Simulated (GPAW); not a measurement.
# Screening of a field by Hf2NO2 MXene monolayer

Wanted: the out-of-plane polarisability of Hf2NO2 MXene monolayer.

Method: GPAW, PAW setups; layer in a repeated cell with vacuum, relaxation of atoms and in-plane cell, in the first sound run; inputs show where later runs differ, in GPAW 26.7.0.

### Step 1. Starting point

The cell holds 5 atoms: 2 O, 2 Hf and 1 N. Its edges and angles: a = 3.217 Å, b = 3.217 Å, c = 19.025 Å, α = 90.0°, β = 90.0°, γ = 120.0°. Vacuum lies along c.

### Step 2. Relaxation

Forces are removed first; all later runs use this geometry.

Contents of run.py:

```python
import json
import numpy as np
from ase import Atoms
from ase.filters import FrechetCellFilter
from ase.optimize import BFGS
from gpaw import GPAW, PW

slab = Atoms(
    ['O', 'Hf', 'N', 'Hf', 'O'],
    positions=[
        [-0.00000, 1.85762, 7.00000],
        [1.60875, 0.92881, 8.24276],
        [0.00000, 0.00000, 9.51230],
        [-0.00000, 1.85762, 10.78184],
        [1.60875, 0.92881, 12.02460]],
    cell=[[3.2175, 0.0, 0.0], [-1.60875, 2.78644, 0.0], [0.0, 0.0, 19.0246]],
    pbc=[True, True, True])

slab.calc = GPAW(mode=PW(600), xc='PBE', kpts={'size': (12, 12, 1), 'gamma': True},
                 occupations={'name': 'fermi-dirac', 'width': 0.05}, nbands='160%',
                 convergence={'density': 1e-05}, maxiter=200,
                 symmetry={'tolerance': 1e-3}, txt='slab.txt')
result = {}
# The in-plane cell is free; stress needs a cell that repeats along all three vectors
path = []
opt = BFGS(FrechetCellFilter(slab, mask=[1, 1, 0, 0, 0, 1]), maxstep=0.2)
opt.attach(lambda: path.append((slab.get_potential_energy(), slab.positions.tolist(), slab.get_forces().tolist())))
result['relaxed'] = bool(opt.run(fmax=0.02, steps=45))
result['path'] = path
result['cell'] = slab.cell.tolist()
print('in-plane lattice', slab.cell.cellpar().round(4)[[0, 1, 5]])
energy = slab.get_potential_energy()
fermi = slab.calc.get_fermi_level()
v = slab.calc.get_electrostatic_potential().mean((0, 1)) - fermi
n = slab.calc.get_pseudo_density().mean((0, 1))
L = slab.cell[2, 2]
z = np.arange(len(v)) * L / len(v)
low, high = slab.positions[:, 2].min(), slab.positions[:, 2].max()
below, above = np.interp([low - 4.8, high + 4.8], z, v)
slopes = [np.interp(x, z, np.gradient(v, z)) for x in (low - 4.8, high + 4.8)]
eps = np.array([[slab.calc.get_eigenvalues(k, s) for k in range(len(slab.calc.get_ibz_k_points()))]
                for s in range(slab.calc.get_number_of_spins())]) - fermi
top, bottom = eps[eps < 0].max(), eps[eps > 0].min()
dipole = slab.get_dipole_moment()[2]
print(f'energy {energy:.4f} eV, Fermi level {fermi:.4f} eV, dipole {dipole:.5f} e A')
print(f'potential 4.8 A off the faces, from the Fermi level: lower {below:.4f} eV, upper {above:.4f} eV')
print(f'slope of the potential there: lower {slopes[0]:.5f}, upper {slopes[1]:.5f} eV/A')
print(f'nearest levels on the mesh: {top:.4f} and {bottom:.4f} eV')
print('magnetic moment', round(slab.get_magnetic_moment(), 3))
result.update(energy=energy, fermi=fermi, dipole=dipole, below=below, above=above, slopes=slopes, edges=[top, bottom],
              z=z.tolist(), v=v.tolist(), n=n.tolist(), positions=slab.positions.tolist(),
              forces=slab.get_forces(apply_constraint=False).tolist(), moments=slab.get_magnetic_moments().tolist())
json.dump(result, open('result.json', 'w'))
```

Command:

```sh
$ OMP_NUM_THREADS=1 OPENBLAS_NUM_THREADS=1 python run.py
```

What it wrote:

```text
Step          Energy          fmax
BFGS:    0      -45.282669        4.677282
BFGS:    1      -45.985040        1.886247
BFGS:    2      -46.171189        0.567753
BFGS:    3      -46.179820        0.407156
BFGS:    4      -46.194313        0.151353
BFGS:    5      -46.195926        0.134114
BFGS:    6      -46.201033        0.139896
BFGS:    7      -46.208672        0.119627
BFGS:    8      -46.216329        0.082719
BFGS:    9      -46.219801        0.021708
BFGS:   10      -46.219642        0.001670
in-plane lattice [  3.1988   3.1988 120.    ]
energy -46.2103 eV, Fermi level 0.9143 eV, dipole -0.00015 e A
potential 4.8 A off the faces, from the Fermi level: lower 4.6642 eV, upper 4.6642 eV
slope of the potential there: lower -0.00045, upper 0.00045 eV/A
nearest levels on the mesh: -0.0225 and 0.0223 eV
magnetic moment 0.0
```

Run time: 7.3 min. Hardware: 1 thread of AMD EPYC 7B13 (Zen 3), shared host; peak memory 0.47 GiB.

This step gave:

```yaml
dipole_along_the_normal: -1.55e-4 e·Å
levels_nearest_the_fermi_level_on_the_mesh: -0.02251, 0.02234 eV from the Fermi level
```

Table of electrostatic potential energy of an electron (without an applied field's), less the Fermi level, planar mean by z:

| z (Å) | electrostatic potential energy of an electron (without an applied field's), less the Fermi level, planar mean (eV) |
| --- | --- |
| 0.0 | 4.66 |
| 0.5 | 4.66 |
| 1.0 | 4.66 |
| 1.5 | 4.66 |
| 2.0 | 4.66 |
| 2.5 | 4.66 |
| 3.0 | 4.66 |
| 3.5 | 4.66 |
| 4.0 | 4.66 |
| 4.5 | 4.66 |
| 5.0 | 4.65 |
| 5.5 | 4.59 |
| 6.0 | 4.27 |
| 6.5 | 2.25 |
| 7.0 | -8.67 |
| 7.5 | -13.0 |
| 8.0 | -22.7 |
| 8.5 | -18.6 |
| 9.0 | -7.81 |
| 9.5 | -13.2 |
| 10.0 | -7.73 |
| 10.5 | -17.9 |
| 11.0 | -23.1 |
| 11.5 | -13.2 |
| 12.0 | -9.47 |
| 12.5 | 2.04 |
| 13.0 | 4.23 |
| 13.5 | 4.59 |
| 14.0 | 4.65 |
| 14.5 | 4.66 |
| 15.0 | 4.66 |
| 15.5 | 4.66 |
| 16.0 | 4.66 |
| 16.5 | 4.66 |
| 17.0 | 4.66 |
| 17.5 | 4.66 |
| 18.0 | 4.66 |
| 18.5 | 4.66 |

The pseudo valence density, planar mean oscillates, so the rows of the table below give means over windows of 1 Å about each position, cut where the curve ends. Its maxima inside the range that stand out by 2 % of the span (Å: e/Å³): 7.2: 0.915, 8.1: 1.19, 9.5: 0.681, 10.9: 1.19, 11.8: 0.915. Its minima: 7.6: 0.800, 9.0: 0.509, 10.0: 0.509, 11.4: 0.800.

The pseudo valence density, planar mean by z; means over each step:

z (Å), pseudo valence density, planar mean (e/Å³) and a bar:
```
        4       0.00 
        5       0.00 
        6       0.05 ##
        7       0.66 ####################
        8       0.99 ##############################
        9       0.61 ###################
       10       0.61 ###################
       11       0.99 ##############################
       12       0.67 ####################
       13       0.05 ##
       14       0.00 
       15       0.00
```

The relaxation lowered the energy of the cell by 0.933 eV (energies extrapolated to zero smearing; the optimiser's log prints free energies). The largest force left on a free atom is 0.0017 eV/Å.

### Step 3. Plane waves, PBE

The work function is the vacuum plateau of the electrostatic potential less the Fermi level; a dipole layer lets the two faces have plateaus of their own.

This step: GPAW, PAW setups; slab in vacuum (GPAW 26.7.0).

The cell differs from the one that the last finished run ended in (c 19.025 → 18.695 Å).

run.py, as its differences from that of step 2:

```diff
@@ -3,4 +3,2 @@
 from ase import Atoms
-from ase.filters import FrechetCellFilter
-from ase.optimize import BFGS
 from gpaw import GPAW, PW
@@ -10,23 +8,16 @@
     positions=[
-        [-0.00000, 1.85762, 7.00000],
-        [1.60875, 0.92881, 8.24276],
-        [0.00000, 0.00000, 9.51230],
-        [-0.00000, 1.85762, 10.78184],
-        [1.60875, 0.92881, 12.02460]],
-    cell=[[3.2175, 0.0, 0.0], [-1.60875, 2.78644, 0.0], [0.0, 0.0, 19.0246]],
-    pbc=[True, True, True])
+        [-0.00000, 1.84684, 7.00000],
+        [1.59941, 0.92342, 8.00403],
+        [-0.00000, -0.00000, 9.34762],
+        [-0.00000, 1.84684, 10.69120],
+        [1.59941, 0.92342, 11.69523]],
+    cell=[[3.19882, 0.0, 0.0], [-1.59941, 2.77027, 0.0], [0.0, 0.0, 18.6952]],
+    pbc=[True, True, False])
 
-slab.calc = GPAW(mode=PW(600), xc='PBE', kpts={'size': (12, 12, 1), 'gamma': True},
+slab.calc = GPAW(mode=PW(500), xc='PBE', kpts={'size': (12, 12, 1), 'gamma': True},
                  occupations={'name': 'fermi-dirac', 'width': 0.05}, nbands='160%',
                  convergence={'density': 1e-05}, maxiter=200,
+                 poissonsolver={'dipolelayer': 'xy'},
                  symmetry={'tolerance': 1e-3}, txt='slab.txt')
 result = {}
-# The in-plane cell is free; stress needs a cell that repeats along all three vectors
-path = []
-opt = BFGS(FrechetCellFilter(slab, mask=[1, 1, 0, 0, 0, 1]), maxstep=0.2)
-opt.attach(lambda: path.append((slab.get_potential_energy(), slab.positions.tolist(), slab.get_forces().tolist())))
-result['relaxed'] = bool(opt.run(fmax=0.02, steps=45))
-result['path'] = path
-result['cell'] = slab.cell.tolist()
-print('in-plane lattice', slab.cell.cellpar().round(4)[[0, 1, 5]])
 energy = slab.get_potential_energy()
```

What it wrote:

```text
energy -45.1012 eV, Fermi level 1.0198 eV, dipole 0.00033 e A
potential 4.8 A off the faces, from the Fermi level: lower 4.6652 eV, upper 4.6552 eV
slope of the potential there: lower -0.00173, upper 0.00173 eV/A
nearest levels on the mesh: -0.0191 and 0.0245 eV
magnetic moment 0.0
```

It took 48 s on 1 thread; peak memory 0.24 GiB.

This step gave:

```yaml
dipole_along_the_normal: 3.28e-4 e·Å
levels_nearest_the_fermi_level_on_the_mesh: -0.01909, 0.02446 eV from the Fermi level
upper_work_function: 4.655 eV
lower_work_function: 4.665 eV
```

The electrostatic potential energy of an electron (without an applied field's), less the Fermi level, planar mean by z:

| z (Å) | electrostatic potential energy of an electron (without an applied field's), less the Fermi level, planar mean (eV) |
| --- | --- |
| 0.0 | 4.66 |
| 0.5 | 4.67 |
| 1.0 | 4.67 |
| 1.5 | 4.67 |
| 2.0 | 4.67 |
| 2.5 | 4.66 |
| 3.0 | 4.66 |
| 3.5 | 4.66 |
| 4.0 | 4.66 |
| 4.5 | 4.66 |
| 5.0 | 4.64 |
| 5.5 | 4.54 |
| 6.0 | 3.95 |
| 6.5 | 0.239 |
| 7.0 | -12.7 |
| 7.5 | -15.1 |
| 8.0 | -24.3 |
| 8.5 | -13.9 |
| 9.0 | -8.19 |
| 9.5 | -11.4 |
| 10.0 | -9.43 |
| 10.5 | -22.2 |
| 11.0 | -19.6 |
| 11.5 | -13.1 |
| 12.0 | -4.21 |
| 12.5 | 3.21 |
| 13.0 | 4.41 |
| 13.5 | 4.61 |
| 14.0 | 4.64 |
| 14.5 | 4.65 |
| 15.0 | 4.65 |
| 15.5 | 4.65 |
| 16.0 | 4.65 |
| 16.5 | 4.66 |
| 17.0 | 4.66 |
| 17.5 | 4.66 |
| 18.0 | 4.66 |
| 18.5 | 4.66 |

Pseudo valence density, planar mean against z:

| z (Å) | pseudo valence density, planar mean (e/Å³) |
| --- | --- |
| 0.00 | 0 |
| 0.57 | 0 |
| 0.95 | 1.2e-6 |
| 1.53 | 0 |
| 1.91 | 0 |
| 2.48 | 1.9e-6 |
| 3.05 | 3.1e-6 |
| 3.43 | 8.9e-6 |
| 4.01 | 5.0e-5 |
| 4.58 | 3.3e-4 |
| 4.96 | 0.00123 |
| 5.53 | 0.00928 |
| 5.91 | 0.0371 |
| 6.49 | 0.313 |
| 7.06 | 0.912 |
| 7.44 | 0.800 |
| 8.01 | 1.20 |
| 8.58 | 0.549 |
| 8.97 | 0.572 |
| 9.54 | 0.656 |
| 9.92 | 0.502 |
| 10.49 | 1.03 |
| 11.06 | 0.889 |
| 11.45 | 0.853 |
| 12.02 | 0.561 |
| 12.59 | 0.0766 |
| 12.97 | 0.0184 |
| 13.54 | 0.00238 |
| 13.93 | 6.2e-4 |
| 14.50 | 8.7e-5 |
| 15.07 | 1.4e-5 |
| 15.45 | 5.4e-6 |
| 16.02 | 1.6e-6 |
| 16.60 | 1.4e-6 |
| 16.98 | 1.3e-6 |
| 17.55 | 0 |
| 17.93 | 0 |
| 18.50 | 1.3e-6 |

The potential is flat to 0.002 eV/Å where it is read, so the vacuum is wide enough.

### Step 4. In a field

A uniform field along the normal polarises the slab; the atoms stay fixed, so this is the electronic response alone.

run.py, as its differences from that of step 3:

```diff
@@ -4,2 +4,3 @@
 from gpaw import GPAW, PW
+from gpaw.external import ConstantElectricField
 
@@ -20,2 +21,3 @@
                  poissonsolver={'dipolelayer': 'xy'},
+                 external=ConstantElectricField(-0.2, [0, 0, 1]),
                  symmetry={'tolerance': 1e-3}, txt='slab.txt')
```

What it wrote:

```text
energy -45.1067 eV, Fermi level 1.0188 eV, dipole -0.05527 e A
potential 4.8 A off the faces, from the Fermi level: lower 4.0975 eV, upper 5.2260 eV
slope of the potential there: lower -0.00173, upper 0.00173 eV/A
nearest levels on the mesh: -0.0191 and 0.0244 eV
magnetic moment 0.0
```

It took 2.7 min on 1 thread; peak memory 0.49 GiB.

This step gave:

| Item | Value |
| --- | --- |
| dipole along the normal | -0.05527 e·Å |
| levels nearest the Fermi level on the mesh | -0.01906, 0.02443 eV from the Fermi level |
| potential below the slab, the applied field's own ramp left out | 4.097 eV from the Fermi level |
| potential above the slab, the applied field's own ramp left out | 5.226 eV from the Fermi level |

The electrostatic potential energy of an electron (without an applied field's), less the Fermi level, planar mean by z:

z (Å), electrostatic potential energy of an electron (without an applied field's), less the Fermi level, planar mean (eV) and a bar from the least value:
```
      0.0        4.7 #############################
      0.5        4.1 #############################
      1.0        4.1 #############################
      1.5        4.1 #############################
      2.0        4.1 #############################
      2.5        4.1 #############################
      3.0        4.1 #############################
      3.5        4.1 #############################
      4.0        4.1 #############################
      4.5        4.1 #############################
      5.0        4.1 #############################
      5.5        4.0 #############################
      6.0        3.4 ############################
      6.5       -0.3 ########################
      7.0      -13.1 ###########
      7.5      -15.4 #########
      8.0      -24.5 
      8.5      -14.0 ###########
      9.0       -8.3 ################
      9.5      -11.4 #############
     10.0       -9.3 ###############
     10.5      -21.9 ###
     11.0      -19.3 #####
     11.5      -12.7 ############
     12.0       -3.7 #####################
     12.5        3.7 #############################
     13.0        5.0 ##############################
     13.5        5.2 ##############################
     14.0        5.2 ##############################
     14.5        5.2 ##############################
     15.0        5.2 ##############################
     15.5        5.2 ##############################
     16.0        5.2 ##############################
     16.5        5.2 ##############################
     17.0        5.2 ##############################
     17.5        5.2 ##############################
     18.0        5.2 ##############################
     18.5        5.0 ##############################
```

Force by atom:

| atom | x (eV/Å) | y (eV/Å) | z (eV/Å) | size |
| --- | --- | --- | --- | --- |
| O1 | 0.000 | 0.000 | 0.084 | 0.084 |
| Hf2 | 0.000 | 0.000 | -0.104 | 0.104 |
| N3 | 0.000 | 0.000 | 0.021 | 0.021 |
| Hf4 | 0.000 | 0.000 | -0.085 | 0.085 |
| O5 | 0.000 | 0.000 | 0.085 | 0.085 |

The dipole is now -0.0553 e Å, against 3.3e-4 in the run without a field.

### Step 5. Field on

run.py, as its differences from that of step 4:

```diff
@@ -21,3 +21,3 @@
                  poissonsolver={'dipolelayer': 'xy'},
-                 external=ConstantElectricField(-0.2, [0, 0, 1]),
+                 external=ConstantElectricField(-0.1, [0, 0, 1]),
                  symmetry={'tolerance': 1e-3}, txt='slab.txt')
```

What it wrote:

```text
energy -45.1026 eV, Fermi level 1.0196 eV, dipole -0.02763 e A
potential 4.8 A off the faces, from the Fermi level: lower 4.3784 eV, upper 4.9427 eV
slope of the potential there: lower -0.00173, upper 0.00173 eV/A
nearest levels on the mesh: -0.0190 and 0.0244 eV
magnetic moment 0.0
```

Wall time 2.7 min (1 thread); peak memory 0.49 GiB.

This step gave:

```
dipole along the normal                                         : -0.02763 e·Å
levels nearest the Fermi level on the mesh                      : -0.01904, 0.02444 eV from the Fermi level
potential below the slab, the applied field's own ramp left out : 4.378 eV from the Fermi level
potential above the slab, the applied field's own ramp left out : 4.943 eV from the Fermi level
```

Electrostatic potential energy of an electron (without an applied field's), less the Fermi level, planar mean against z:

| z (Å) | electrostatic potential energy of an electron (without an applied field's), less the Fermi level, planar mean (eV) |
| --- | --- |
| 0.0 | 4.66 |
| 0.5 | 4.38 |
| 1.0 | 4.38 |
| 1.5 | 4.38 |
| 2.0 | 4.38 |
| 2.5 | 4.38 |
| 3.0 | 4.38 |
| 3.5 | 4.38 |
| 4.0 | 4.38 |
| 4.5 | 4.37 |
| 5.0 | 4.35 |
| 5.5 | 4.26 |
| 6.0 | 3.68 |
| 6.5 | -0.0166 |
| 7.0 | -12.9 |
| 7.5 | -15.2 |
| 8.0 | -24.4 |
| 8.5 | -14.0 |
| 9.0 | -8.22 |
| 9.5 | -11.4 |
| 10.0 | -9.36 |
| 10.5 | -22.0 |
| 11.0 | -19.5 |
| 11.5 | -12.9 |
| 12.0 | -3.97 |
| 12.5 | 3.48 |
| 13.0 | 4.69 |
| 13.5 | 4.89 |
| 14.0 | 4.93 |
| 14.5 | 4.94 |
| 15.0 | 4.94 |
| 15.5 | 4.94 |
| 16.0 | 4.94 |
| 16.5 | 4.94 |
| 17.0 | 4.94 |
| 17.5 | 4.94 |
| 18.0 | 4.94 |
| 18.5 | 4.82 |

Force by atom:

| atom | x (eV/Å) | y (eV/Å) | z (eV/Å) | size |
| --- | --- | --- | --- | --- |
| O1 | 0.0000 | 0.0001 | 0.0417 | 0.0417 |
| Hf2 | 0.0000 | 0.0000 | -0.0564 | 0.0564 |
| N3 | 0.0000 | -0.0001 | 0.0106 | 0.0106 |
| Hf4 | 0.0000 | 0.0001 | -0.0381 | 0.0381 |
| O5 | 0.0000 | -0.0001 | 0.0425 | 0.0425 |

The dipole is now -0.0276 e Å, against 3.3e-4 in the run without a field.

### Step 6. Field on

run.py, as its differences from that of step 5:

```diff
@@ -21,3 +21,3 @@
                  poissonsolver={'dipolelayer': 'xy'},
-                 external=ConstantElectricField(-0.1, [0, 0, 1]),
+                 external=ConstantElectricField(-0.05, [0, 0, 1]),
                  symmetry={'tolerance': 1e-3}, txt='slab.txt')
```

What it wrote:

```text
energy -45.1016 eV, Fermi level 1.0198 eV, dipole -0.01382 e A
potential 4.8 A off the faces, from the Fermi level: lower 4.5192 eV, upper 4.8014 eV
slope of the potential there: lower -0.00173, upper 0.00173 eV/A
nearest levels on the mesh: -0.0190 and 0.0244 eV
magnetic moment 0.0
```

Run time: 2.8 min. Hardware: 1 thread; peak memory 0.49 GiB.

The electrostatic potential energy of an electron (without an applied field's), less the Fermi level, planar mean by z:

| z (Å) | electrostatic potential energy of an electron (without an applied field's), less the Fermi level, planar mean (eV) |
| --- | --- |
| 0 | 4.66 |
| 1 | 4.52 |
| 2 | 4.52 |
| 3 | 4.52 |
| 4 | 4.52 |
| 5 | 4.49 |
| 6 | 3.81 |
| 7 | -12.8 |
| 8 | -24.3 |
| 9 | -8.21 |
| 10 | -9.40 |
| 11 | -19.5 |
| 12 | -4.09 |
| 13 | 4.55 |
| 14 | 4.79 |
| 15 | 4.80 |
| 16 | 4.80 |
| 17 | 4.80 |
| 18 | 4.80 |

### Step 7. Field on

run.py, as its differences from that of step 6:

```diff
@@ -21,3 +21,3 @@
                  poissonsolver={'dipolelayer': 'xy'},
-                 external=ConstantElectricField(-0.05, [0, 0, 1]),
+                 external=ConstantElectricField(0.05, [0, 0, 1]),
                  symmetry={'tolerance': 1e-3}, txt='slab.txt')
```

What it wrote:

```text
energy -45.1016 eV, Fermi level 1.0198 eV, dipole 0.01382 e A
potential 4.8 A off the faces, from the Fermi level: lower 4.8014 eV, upper 4.5192 eV
slope of the potential there: lower -0.00173, upper 0.00173 eV/A
nearest levels on the mesh: -0.0190 and 0.0244 eV
magnetic moment 0.0
```

The job ended after 2.7 min (1 thread; peak memory 0.49 GiB).

The electrostatic potential energy of an electron (without an applied field's), less the Fermi level, planar mean by z:

| z (Å) | electrostatic potential energy of an electron (without an applied field's), less the Fermi level, planar mean (eV) |
| --- | --- |
| 0.0 | 4.66 |
| 0.5 | 4.80 |
| 1.0 | 4.80 |
| 1.5 | 4.80 |
| 2.0 | 4.80 |
| 2.5 | 4.80 |
| 3.0 | 4.80 |
| 3.5 | 4.80 |
| 4.0 | 4.80 |
| 4.5 | 4.79 |
| 5.0 | 4.78 |
| 5.5 | 4.67 |
| 6.0 | 4.08 |
| 6.5 | 0.359 |
| 7.0 | -12.6 |
| 7.5 | -15.0 |
| 8.0 | -24.2 |
| 8.5 | -13.8 |
| 9.0 | -8.17 |
| 9.5 | -11.4 |
| 10.0 | -9.46 |
| 10.5 | -22.2 |
| 11.0 | -19.7 |
| 11.5 | -13.2 |
| 12.0 | -4.33 |
| 12.5 | 3.09 |
| 13.0 | 4.28 |
| 13.5 | 4.47 |
| 14.0 | 4.51 |
| 14.5 | 4.52 |
| 15.0 | 4.52 |
| 15.5 | 4.52 |
| 16.0 | 4.52 |
| 16.5 | 4.52 |
| 17.0 | 4.52 |
| 17.5 | 4.52 |
| 18.0 | 4.52 |
| 18.5 | 4.58 |

### Step 8. In a field

run.py, as its differences from that of step 7:

```diff
@@ -21,3 +21,3 @@
                  poissonsolver={'dipolelayer': 'xy'},
-                 external=ConstantElectricField(0.05, [0, 0, 1]),
+                 external=ConstantElectricField(0.1, [0, 0, 1]),
                  symmetry={'tolerance': 1e-3}, txt='slab.txt')
```

What it wrote:

```text
energy -45.1026 eV, Fermi level 1.0196 eV, dipole 0.02763 e A
potential 4.8 A off the faces, from the Fermi level: lower 4.9427 eV, upper 4.3785 eV
slope of the potential there: lower -0.00173, upper 0.00173 eV/A
nearest levels on the mesh: -0.0190 and 0.0244 eV
magnetic moment 0.0
```

Elapsed: 2.8 min, on 1 thread; peak memory 0.49 GiB.

The dipole is now 0.0276 e Å, against 3.3e-4 in the run without a field.

(Continued in part 2 of 2.)

[Logs are printed without paths, hosts, clocks, repeated set-up lines and the standing remarks that a program may print on its own settings, such as how far it seeks lower states.]

[Hosts, paths, dates, database ids (printed as entryN), source tags and the programs' standing remarks are cut or masked in the printed files.]
